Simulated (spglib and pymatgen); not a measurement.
Space group R-3m, hexagonal axes (No. 166); a = 6.100 Å, b = 6.100 Å, c = 14.897 Å, α = 90.00°, β = 90.00°, γ = 120.00°

```tsv
atom	site	symmetry	x	y	z
Mn	6c	3m	0.0000	0.0000	0.3754
Cr	9d	.2/m	0.5000	0.5000	0.5000
Fe	3a	-3m	0.0000	0.0000	0.0000
O	6c	3m	0.0000	0.0000	0.2361
O	18h	.m	0.1491	0.2982	0.0885
```

Problem. Compute the powder pattern for Ag Kα radiation (λ = 0.560885 Å).

Solution. Simulated powder pattern, Ag Kα, λ = 0.560885 Å (kinematic, ideal powder, no thermal factors, no anomalous dispersion; the 30 strongest lines at most, above 1 %, up to 2θ = 30°):

```json
[
 {"2θ (°)": "6.46", "d (Å)": "4.979", "I/Imax (%)": "19", "hkl": "(1 0 -1 1)"},
 {"2θ (°)": "6.48", "d (Å)": "4.966", "I/Imax (%)": "4.8", "hkl": "(0003)"},
 {"2θ (°)": "10.55", "d (Å)": "3.050", "I/Imax (%)": "32", "hkl": "(1 1 -2 0)"},
 {"2θ (°)": "10.57", "d (Å)": "3.044", "I/Imax (%)": "27", "hkl": "(1 0 -1 4)"},
 {"2θ (°)": "12.38", "d (Å)": "2.601", "I/Imax (%)": "45", "hkl": "(0 2 -2 1)"},
 {"2θ (°)": "12.39", "d (Å)": "2.599", "I/Imax (%)": "100", "hkl": "(1 1 -2 3)"},
 {"2θ (°)": "12.41", "d (Å)": "2.595", "I/Imax (%)": "51", "hkl": "(0 1 -1 5)"},
 {"2θ (°)": "12.94", "d (Å)": "2.489", "I/Imax (%)": "11", "hkl": "(2 0 -2 2)"},
 {"2θ (°)": "14.96", "d (Å)": "2.154", "I/Imax (%)": "44", "hkl": "(0 2 -2 4)"},
 {"2θ (°)": "18.33", "d (Å)": "1.761", "I/Imax (%)": "6.2", "hkl": "(3 0 -3 0)"},
 {"2θ (°)": "18.34", "d (Å)": "1.760", "I/Imax (%)": "9.8", "hkl": "(2 1 -3 4)"},
 {"2θ (°)": "18.38", "d (Å)": "1.756", "I/Imax (%)": "6.1", "hkl": "(0 1 -1 8)"},
 {"2θ (°)": "19.46", "d (Å)": "1.660", "I/Imax (%)": "28", "hkl": "(0 3 -3 3)+(3 0 -3 3)"},
 {"2θ (°)": "19.47", "d (Å)": "1.659", "I/Imax (%)": "39", "hkl": "(1 2 -3 5)"},
 {"2θ (°)": "19.49", "d (Å)": "1.657", "I/Imax (%)": "17", "hkl": "(0 2 -2 7)"},
 {"2θ (°)": "21.19", "d (Å)": "1.525", "I/Imax (%)": "54", "hkl": "(2 2 -4 0)"},
 {"2θ (°)": "21.24", "d (Å)": "1.522", "I/Imax (%)": "53", "hkl": "(2 0 -2 8)"},
 {"2θ (°)": "23.74", "d (Å)": "1.363", "I/Imax (%)": "3.7", "hkl": "(1 3 -4 4)"},
 {"2θ (°)": "23.77", "d (Å)": "1.362", "I/Imax (%)": "4.7", "hkl": "(1 2 -3 8)"},
 {"2θ (°)": "24.62", "d (Å)": "1.315", "I/Imax (%)": "5.4", "hkl": "(4 0 -4 1)"},
 {"2θ (°)": "24.63", "d (Å)": "1.315", "I/Imax (%)": "13", "hkl": "(3 1 -4 5)"},
 {"2θ (°)": "24.69", "d (Å)": "1.312", "I/Imax (%)": "6.1", "hkl": "(0 1 -1 11)"},
 {"2θ (°)": "24.93", "d (Å)": "1.299", "I/Imax (%)": "5.3", "hkl": "(2 2 -4 6)"},
 {"2θ (°)": "26.04", "d (Å)": "1.245", "I/Imax (%)": "5.3", "hkl": "(4 0 -4 4)"},
 {"2θ (°)": "28.93", "d (Å)": "1.123", "I/Imax (%)": "14", "hkl": "(4 1 -5 3)+(1 4 -5 3)"},
 {"2θ (°)": "28.93", "d (Å)": "1.123", "I/Imax (%)": "4.9", "hkl": "(2 3 -5 5)"},
 {"2θ (°)": "28.95", "d (Å)": "1.122", "I/Imax (%)": "3.9", "hkl": "(4 0 -4 7)"},
 {"2θ (°)": "28.96", "d (Å)": "1.122", "I/Imax (%)": "4.0", "hkl": "(2 2 -4 9)"},
 {"2θ (°)": "28.98", "d (Å)": "1.121", "I/Imax (%)": "4.7", "hkl": "(1 2 -3 11)"},
 {"2θ (°)": "29.00", "d (Å)": "1.120", "I/Imax (%)": "4.5", "hkl": "(1 0 -1 13)"}
]
```

The structure is the DFT-relaxed one (GGA, GGA+U or r2SCAN) of Materials Project entry mp-1222018. (spglib and pymatgen; tolerance 0.01 Å.)
